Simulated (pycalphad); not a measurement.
All values are pycalphad results on the COST 507 light-alloy database (1999) (1 atm), not direct measurements. These are 1990s assessments: newer ones move some temperatures and phases. Phase fractions are per mole of atoms.

Give the equilibrium state of Zr-78.4Sn (at.%) at 1025 K.

SN2ZR, fraction 0.598, with 66.7 Sn at.%; liquid, fraction 0.402, with 95.9 Sn at.%.

Give the equilibrium state of Zr-78.4Sn (at.%) at 500 K.


```
T = 500.00 K, P = 101325 Pa, N = 1 mol of atoms
G = -71962 J/mol, H = -45662 J/mol, S = 52.60 J/(mol K)  (SER reference)
chemical potentials (J/mol): Zr -234503, Sn -27180
phase             fraction      x(Zr)      x(Sn)
SN2ZR               0.6480     0.3333     0.6667
BCT_A5              0.3520       none     1.0000
```

Database names, with the compositions (at.%) that they take in these runs: SN2ZR: Sn 67 Zr 33. BCT_A5 is bct (Sn). An entry "none" or "no" means that the model of the phase leaves that element out.
